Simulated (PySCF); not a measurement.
Gas-phase reaction: 2 CH₂Cl₂ + C₃H₆ (cyclic) = CCl₄ + C₄H₁₀ (isobutane)

Method: PySCF energies plus ideal-gas RRHO corrections (1 bar). 'Table' is the NASA 1993 thermochemical table (part measured, part estimated). † marks an energy on the PBE0/def2-TZVP geometry and frequencies; other levels use their own. MP2 and CCSD(T) freeze the core. 6-31G* has spherical d functions here. All species are closed-shell singlets. B3LYP is the form with VWN-RPA correlation. MP2 isn't extrapolated to the basis-set limit; its ΔH°(298 K) is -119.8 kJ in def2-SVP and -99.5 kJ in def2-TZVPP. CCSD(T) isn't extrapolated to the basis-set limit. The harmonic model lacks anharmonicity and excited electronic states, which grow with temperature; levels with a mode under 35 cm⁻¹ are left out. Internal rotation in C₄H₁₀ (isobutane) is treated as a harmonic vibration of one conformer, which makes the entropy rough.

log10 K (1 bar standard state):

```
T (K)  table  B3LYP/6-31G*  CCSD(T)/def2-SVP†  M06-2X/def2-TZVP†  MP2/def2-TZVPP†
-----  -----  ------------  -----------------  -----------------  ---------------
500      0.8          -2.2                2.7               -1.4              1.4
600     -0.7          -3.3                0.8               -2.6             -0.3
1000    -3.6          -5.3               -2.8               -4.8             -3.4
1400    -4.8          -6.0               -4.2               -5.7             -4.7
2000    -5.7          -6.5               -5.2               -6.3             -5.6
```
Ten kJ in ΔG° is worth 1.04 decades in K at 500 K and 0.26 at 2000 K.
